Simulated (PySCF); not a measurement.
Gas-phase reaction: 2 SiI2 + N → SiI4 + SiN

Method: PySCF energies (xtb for GFN2) plus ideal-gas RRHO corrections (1 bar). † marks an energy on the PBE0/def2-TZVP geometry and frequencies; other levels use their own. Open shells (unrestricted): N (multiplicity 4), SiN (multiplicity 2); the rest are closed-shell singlets. GFN2 has no spin-polarisation term. B3LYP is the form with VWN-RPA correlation. I: scalar-relativistic def2 core potential, no spin-orbit coupling. The harmonic model lacks anharmonicity and excited electronic states, which grow with temperature; levels with a mode under 35 cm⁻¹ are left out. Soft modes under 120 cm⁻¹ make the harmonic entropy rough for SiI2, SiI4.

ΔH° and ΔS° at 298 K: B3LYP/def2-TZVP† -260 kJ, -165 J/K; BLYP/def2-TZVP† -276 kJ, -165 J/K; GFN2-xTB -651 kJ, -162 J/K; M06-2X/def2-TZVP† -261 kJ, -165 J/K; PBE/def2-TZVP† -304 kJ, -165 J/K; PBE0/def2-SVP† -251 kJ, -165 J/K.

Q: With the heat capacities included, give log10 K (1 bar) at 600, 800, 1000, 1600, 2000 K from B3LYP/def2-TZVP†, BLYP/def2-TZVP†, GFN2-xTB, M06-2X/def2-TZVP†, PBE/def2-TZVP†, PBE0/def2-SVP†.

A: 
```
T (K)  B3LYP/def2-TZVP†  BLYP/def2-TZVP†  GFN2-xTB  M06-2X/def2-TZVP†  PBE/def2-TZVP†  PBE0/def2-SVP†
-----  ----------------  ---------------  --------  -----------------  --------------  --------------
600                14.0             15.4      48.3               14.1            17.9            13.2
800                 8.4              9.4      34.1                8.4            11.3             7.8
1000                5.0              5.9      25.6                5.0             7.3             4.5
1600                0.0              0.5      12.9                0.0             1.4            -0.3
2000               -1.6             -1.2       8.7               -1.6            -0.5            -1.9
```
